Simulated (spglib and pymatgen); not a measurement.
Space group P-6m2 (No. 187); a = b = 2.7762 Å, c = 4.1062 Å, α = β = 90.00°, γ = 120.00°

| atom | site | symmetry | x | y | z |
|---|---|---|---|---|---|
| Li | 1a | -6m2 | 0.0000 | 0.0000 | 0.0000 |
| Pd | 1d | -6m2 | 0.3333 | 0.6667 | 0.5000 |

**Question.** What layers does a cut along (101) meet, and what is the surface unit cell?

**Answer.** Surface mesh 2.776 Å × 4.957 Å, angle 106.3°, area 13.21 Å². The stacking repeats (up to a lateral shift) every 2.075 Å. Layers (atoms within 0.1 Å grouped), per mesh:

```
layer  height (Å)  atoms  gap to next (Å)
-----  ----------  -----  ---------------
1            0.00     Pd             0.35
2            0.35     Li             1.73
```

Structure: Materials Project mp-2744, relaxed with DFT. Worked out with spglib and pymatgen to 0.01 Å.
